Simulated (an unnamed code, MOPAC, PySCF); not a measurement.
Pair of molecules: H2O (SMILES O) (first 3 atoms) with C3H8O (SMILES CC(C)O); geometry from B3LYP-D3(BJ)/def2-TZVP, rigid monomers moved along the line of their centres of mass till H3···O7 is 2.16 Å.
(charge 0, multiplicity 1):
```xyz
15

O     -0.5100    -0.2500     0.8198
H     -0.8964     0.4894     0.3410
H     -0.8404    -0.1695     1.7318
C      1.1000    -1.1662     4.1975
C      0.1918     0.0062     4.5359
C      0.7624     1.3392     4.0918
O     -1.0873    -0.1304     3.8777
H      2.0623    -1.0629     4.7027
H      1.2723    -1.2131     3.1211
H      0.6569    -2.1121     4.5197
H      0.0147     0.0327     5.6179
H      0.0704     2.1483     4.3271
H      0.9416     1.3319     3.0154
H      1.7079     1.5330     4.6000
H     -1.4759    -0.9752     4.1316
```

Interaction energies are E(AB) − E(A) − E(B) at the monomers' geometry in the complex; basis-set methods are counterpoise corrected. Rows marked so take none.

Rows in 6-31G* carry no dispersion term and start afresh at each structure (6-31G* with six Cartesian d functions). The state reached by PM6 isn't checked.

Programs: the unnamed code with Gaussian orbitals; MOPAC for PM6 (differences of heats of formation); PySCF for 6-31G* rows.

### Question
What is the computed interaction energy (B3LYP/6-31G* (no counterpoise))?

### Answer
-341 meV

### Question
Give the interaction energy at the level PM6.

### Answer
-201 meV

### Question
Give the interaction energy at the level HF/aug-cc-pVDZ.

### Answer
-177 meV
